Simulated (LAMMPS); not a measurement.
Simulation of Cu (fcc) with 75 % of Cu sites Ni, 4000 atoms, at 300 K and 0 GPa, heated as the crystal.

Level of theory: classical MD, pair style eam, the elements' _smf7.eam files (smf7), run in LAMMPS.

Task: Give the volume per atom, the first peak of g(r), Cu-Cu as this potential yields it.

Result: volume per atom: 11.4314 ± 0.0001 Å³; first peak of g(r), Cu-Cu: 2.52 Å, height 8.2.

Caution: the random arrangement on this lattice is imposed, and need not be a phase that exists in equilibrium.
